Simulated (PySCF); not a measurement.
Gas-phase reaction: 3 B2O3 + BH3 = B(OH)3 + 3 B2O2

Energies from PySCF, thermal terms from the rigid-rotor harmonic-oscillator model, ideal gas at 1 bar. † marks an energy on the PBE0/def2-TZVP geometry and frequencies; other levels use their own. All species are closed-shell singlets.

PBE/def2-TZVP† gives ΔH°(298 K) = 23 kJ.

Task: What do ωB97X-V/def2-TZVP†, PBE0/def2-TZVP, M06-2X/def2-TZVP† give?

Result: ωB97X-V/def2-TZVP†: 47 kJ; PBE0/def2-TZVP: 49 kJ; M06-2X/def2-TZVP†: 105 kJ. For scale, ΔH°(298 K) is 23 kJ at this level, 53 kJ at ωB97M-V/def2-TZVP†, and runs from 10 to 397 kJ over the 20 levels computed.
